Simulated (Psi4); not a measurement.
Psi4 input (wB97X-D/6-31G*):

```
memory 1500 MB

molecule {
-1 2
Na   -0.00000000   -0.00000000   -0.15683307
H     0.00000000    0.00000000    1.72516373
symmetry c1
no_reorient
no_com
}

set {
  basis 6-31G*
  reference uks
  scf_type pk
  dft_radial_points 99
  dft_spherical_points 590
  e_convergence 1e-8
  d_convergence 1e-7
  maxiter 150
}

e = energy('wb97x-d')
print_out(f'\nFINAL {e:.10f} DIPOLE {variable("CURRENT DIPOLE")[0]:.6f} {variable("CURRENT DIPOLE")[1]:.6f} {variable("CURRENT DIPOLE")[2]:.6f}\n')
```

Task: Predict the final energy.

Result: -162.83172 Eh.
